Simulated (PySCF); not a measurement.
Input for PySCF: R-B3LYP/6-31G* on C4H11N (SMILES CCCCN).

```python
from pyscf import gto, scf, dft, mp
from pyscf.data.elements import chemcore

mol = gto.M(
    atom='''
    C    -1.96994389    0.44574096    0.37828876
    C    -1.14920793   -0.25614488   -0.70293944
    C     0.34189901    0.08930323   -0.67769974
    C     1.08228938   -0.40160594    0.56913492
    N     2.52119167   -0.14044277    0.59662078
    H    -1.85559896    1.53083168    0.31158830
    H    -1.66589415    0.14250823    1.38131738
    H    -3.03226940    0.21726747    0.27548270
    H    -1.26763923   -1.34058166   -0.60507999
    H    -1.55511689    0.00497187   -1.68419392
    H     0.82663996   -0.34560732   -1.55848296
    H     0.46683014    1.17543853   -0.76214971
    H     0.65122384    0.05025919    1.46503903
    H     0.93534938   -1.48144652    0.67174314
    H     2.70000481    0.85704524    0.55800879
    H     2.97024225   -0.54753729   -0.21667803
    ''',
    basis='6-31g*',
    cart=True,
    charge=0, spin=0, verbose=3, max_memory=1800)
mf = dft.RKS(mol, xc='b3lyp')
mf.conv_tol = 1e-8
mf.max_cycle = 100
mf.kernel()
if not mf.converged:
    mf = mf.newton().run(mf.mo_coeff, mf.mo_occ)
```

Program output:

```
converged SCF energy = -213.796446508683
```

Self-consistency was reached.

Cost: roughly 7 core-seconds.
